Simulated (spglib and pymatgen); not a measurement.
# Cr₃RhN in Pm-3m

```cif
data_Cr3NRh
_chemical_formula_sum 'Cr3 Rh1 N1'
_space_group_name_H-M_alt 'Pm-3m'
_space_group_IT_number 221
_space_group_name_Hall '-P 4 2 3'
_cell_length_a 3.81940
_cell_length_b 3.81940
_cell_length_c 3.81940
_cell_angle_alpha 90.000
_cell_angle_beta 90.000
_cell_angle_gamma 90.000
loop_
_atom_site_label
_atom_site_type_symbol
_atom_site_symmetry_multiplicity
_atom_site_Wyckoff_symbol
_atom_site_fract_x
_atom_site_fract_y
_atom_site_fract_z
_atom_site_occupancy
Cr1 Cr 3 c 0.00000 0.50000 0.50000 1
Rh1 Rh 1 a 0.00000 0.00000 0.00000 1
N1 N 1 b 0.50000 0.50000 0.50000 1
```

How many optical modes are there at Γ, of which symmetry, and which show in IR and Raman spectra?

Point group m-3m, 5 atoms in the primitive cell, 15 modes. Γ = 4T1u + T2u. Acoustic: T1u. IR active: 3T1u. Raman active: none. Silent: T2u. (Labels as in phonopy's character tables, standard setting.)

Structure: Materials Project mp-21244, relaxed with DFT. Worked out with spglib and pymatgen to 0.01 Å.
